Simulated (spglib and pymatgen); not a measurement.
Total pair distribution g(r) of the ideal crystal, all pairs weighted alike, broadened by a Gaussian of σ = 0.08 Å:

```csv
r (Å),g(r)
2.2,0.00
2.3,0.21
2.4,2.10
2.5,4.59
2.6,2.63
2.7,0.58
2.8,0.05
2.9,0.00
3.0,0.01
3.1,0.23
3.2,1.60
3.3,2.70
3.4,1.25
3.5,0.31
3.6,0.62
3.7,1.58
3.8,1.88
3.9,0.59
4.0,0.65
4.1,2.85
4.2,3.26
4.3,1.35
4.4,0.42
4.5,0.05
4.6,0.00
4.7,0.00
4.8,0.02
4.9,0.20
5.0,0.43
5.1,0.21
5.2,0.26
5.3,1.17
5.4,2.16
5.5,1.75
5.6,1.16
5.7,2.04
5.8,1.58
5.9,0.63
6.0,0.94
```

Q: Which structure gives this pair distribution?
(A) La(Ge3Pt)4, Im-3 (No. 204), a = b = c = 8.6585 Å, α = β = γ = 90.00°
(B) La(SiPt)2, I4/mmm (No. 139), a = b = 4.3054 Å, c = 10.0029 Å, α = β = γ = 90.00°
(C) La(GePt)2, P2₁/c (No. 14), a = 9.8499 Å, b = 4.4584 Å, c = 8.8856 Å, α = γ = 90.00°, β = 90.93°
(D) La2Pt2O7, Fd-3m, origin choice 1 (No. 227), a = b = c = 10.5435 Å, α = β = γ = 90.00°

A: A, La(Ge3Pt)4, Im-3 (No. 204), a = b = c = 8.6585 Å, α = β = γ = 90.00°

Other candidates: La2Pt2O7, DFT-relaxed, Materials Project mp-755026; La(GePt)2, DFT-relaxed, Materials Project mp-606511; La(SiPt)2, DFT-relaxed, Materials Project mp-4176.

Structure: Materials Project mp-1188305, relaxed with DFT. Worked out with spglib and pymatgen to 0.01 Å.
